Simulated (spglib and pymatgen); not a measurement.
Space group C2/m (No. 12); a = 8.5759 Å, b = 5.3259 Å, c = 8.5756 Å, α = γ = 90.00°, β = 103.22°

| atom | site | symmetry | x | y | z |
|---|---|---|---|---|---|
| Na | 4i | m | 0.3742 | 0.0000 | 0.1247 |
| Na | 4i | m | 0.1242 | 0.0000 | 0.3747 |
| H | 8j | 1 | 0.1098 | 0.2806 | 0.6096 |
| H | 8j | 1 | 0.1100 | 0.2201 | 0.1101 |
| Pd | 2d | 2/m | 0.0000 | 0.5000 | 0.5000 |
| Pt | 2a | 2/m | 0.0000 | 0.0000 | 0.0000 |

Problem. Which reflections appear in the electron diffraction pattern down [112]?

Solution. one of each Friedel pair, out to 0.81 1/Å (kinematic intensities, thin crystal, no double diffraction; above 0.5 % of the strongest):

```json
[
 {"hkl": "1 -1 0", "g (1/Å)": "0.223", "d (Å)": "4.490", "I (%)": "1.8"},
 {"hkl": "1 1 -1", "g (1/Å)": "0.240", "d (Å)": "4.174", "I (%)": "73"},
 {"hkl": "2 0 -1", "g (1/Å)": "0.242", "d (Å)": "4.131", "I (%)": "1.6"},
 {"hkl": "0 2 -1", "g (1/Å)": "0.394", "d (Å)": "2.537", "I (%)": "0.9"},
 {"hkl": "3 -1 -1", "g (1/Å)": "0.399", "d (Å)": "2.508", "I (%)": "100"},
 {"hkl": "3 1 -2", "g (1/Å)": "0.427", "d (Å)": "2.342", "I (%)": "0.8"},
 {"hkl": "2 -2 0", "g (1/Å)": "0.445", "d (Å)": "2.245", "I (%)": "35"},
 {"hkl": "2 2 -2", "g (1/Å)": "0.479", "d (Å)": "2.087", "I (%)": "3.5"},
 {"hkl": "4 0 -2", "g (1/Å)": "0.484", "d (Å)": "2.065", "I (%)": "35"},
 {"hkl": "1 -3 1", "g (1/Å)": "0.594", "d (Å)": "1.684", "I (%)": "5.8"},
 {"hkl": "4 -2 -1", "g (1/Å)": "0.599", "d (Å)": "1.670", "I (%)": "0.5"},
 {"hkl": "5 1 -3", "g (1/Å)": "0.652", "d (Å)": "1.535", "I (%)": "5.4"},
 {"hkl": "3 3 -3", "g (1/Å)": "0.719", "d (Å)": "1.391", "I (%)": "14"},
 {"hkl": "0 4 -2", "g (1/Å)": "0.788", "d (Å)": "1.268", "I (%)": "14"},
 {"hkl": "6 -2 -2", "g (1/Å)": "0.798", "d (Å)": "1.254", "I (%)": "35"},
 {"hkl": "5 -3 -1", "g (1/Å)": "0.811", "d (Å)": "1.233", "I (%)": "15"}
]
```

Structure: Materials Project mp-1221166, relaxed with DFT. (spglib and pymatgen; tolerance 0.01 Å.)
